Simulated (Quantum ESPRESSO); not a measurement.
# Predicting one run from its neighbours: the energy against the mesh, CdS (P3m1, 4 atoms in the cell)

```xyz
4
Lattice="4.1524 0.0000 0.0000 -2.0762 3.5961 0.0000 0.0000 0.0000 6.7402" Properties=species:S:1:pos:R:3 pbc="T T T"
Cd     2.0762     1.1987     3.4201
Cd     0.0000     2.3974     0.0000
S      2.0762     1.1987     5.9111
S      0.0000     2.3974     2.5410
```

Computed with PBEsol, GBRV 1.5 ultrasoft (PBESOL) pseudopotentials (plane waves; Quantum ESPRESSO).

Base settings: ecutwfc = 40 Ry; ecutrho = 200 Ry; occupations = smearing; smearing = fermi-dirac; degauss = 0.00147 Ry; potentials = {Cd: cd_pbesol_v1.uspp.F.UPF, S: s_pbesol_v1.4.uspp.F.UPF}; K_POINTS = automatic 3 3 2 0 0 0; conv_thr = 1e-10 Ry.

The last step of the ladder, which sets the zero, is K_POINTS = automatic 18 18 10 0 0 0.

The starting cell has typed, rounded lattice constants, without a prior relaxation at this level. Its lattice was rescaled by up to half a per cent. One atom was moved a little off its site on purpose.

The meshes are centred on Γ.

In a gapped crystal the sum over the mesh converges exponentially with the size of the supercell that the mesh stands for: ln(ΔF) = a + b·N.

```
K_POINTS               divisions along the first axis  F less the last step's (meV/atom)  ln of it
---------------------  ------------------------------  ---------------------------------  --------
automatic 2 2 2 0 0 0                               2                             236.17     5.465
automatic 3 3 2 0 0 0                               3                              42.09     3.740
automatic 4 4 2 0 0 0                               4                                  ?         ?
automatic 4 4 3 0 0 0                               4                               9.28     2.228
automatic 5 5 3 0 0 0                               5                               2.72     1.001
```

Q: Fit the line to the 4 rows given and predict the withheld one.

A: Means: x̄ = 3.5000, ȳ = 3.1085. Σ(x − x̄)(y − ȳ) = -7.452 and Σ(x − x̄)² = 5.000, so b = -1.490 and a = ȳ − b·x̄ = 8.3235; each further division cuts the miss by a factor of 4.4. The largest residual of the fitted rows is 0.14. At x = 4 the line gives 2.363, that is 10.6 meV/atom. The run gave 9.55 meV/atom, a miss of 1.05 meV/atom (11 %). The table is a window of a longer ladder. The rows were chosen because the form fits them, the withheld one included, so this shows the method and is no test of the form.

Left out of this page: 9 runs of the series outside the window shown, repeating another row's setting, or not comparable.
